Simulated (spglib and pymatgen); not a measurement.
Space group P2₁/c (No. 14); a = 5.9931 Å, b = 7.6657 Å, c = 11.8155 Å, α = γ = 90.00°, β = 118.03°

| atom | site | symmetry | x | y | z |
|---|---|---|---|---|---|
| Ba | 4e | 1 | 0.0435 | 0.9954 | 0.3102 |
| Ba | 4e | 1 | 0.3216 | 0.8504 | 0.0813 |
| Co | 4e | 1 | 0.3361 | 0.2756 | 0.0816 |
| O | 4e | 1 | 0.2295 | 0.3181 | 0.4237 |
| O | 4e | 1 | 0.1383 | 0.1740 | 0.1393 |
| O | 4e | 1 | 0.6589 | 0.2155 | 0.1779 |
| O | 4e | 1 | 0.3015 | 0.5060 | 0.0775 |

Primitive lattice vectors (Å):
```
 5.9931   0.0000   0.0000
 0.0000   7.6657   0.0000
-5.5525   0.0000  10.4295
```

Q: Give the reciprocal lattice vectors (with 2π) and the volume of the Brillouin zone.

A: rows in 1/Å:
```
1.0484  0.0000  0.5582
0.0000  0.8197  0.0000
0.0000  0.0000  0.6024
```

Zone volume 0.5177 Å⁻³.

Q: How many irreducible k-points remain of a Γ-centred 8×6×5 mesh, with time reversal?

A: 84 of 240.

Structure: Materials Project mp-16887, relaxed with DFT. (spglib and pymatgen; tolerance 0.01 Å.)
